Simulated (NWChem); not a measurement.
|  | SMILES | formula | geometry optimised at |
|---|---|---|---|
| A | BN(C)C | C2H8BN | B3LYP/6-31G* (spherical d) |
| B | FC(F)/C=C/Cl | C3H3ClF2 | B3LYP/6-31G* (spherical d) |
| C | CBNC | C2H8BN | B3LYP/6-31G* (spherical d) |
| D | ICI | CH2I2 | PBE0/def2-SVP |

Q: Rank by dipole moment, lowest first, as NWChem gives it at BLYP/def2-TZVP; def2 core potentials past Kr. Flexible species stand in one conformer each, which need not be the lowest.

A: D (1.11 D), B (1.41 D), C (1.75 D), A (2.09 D)
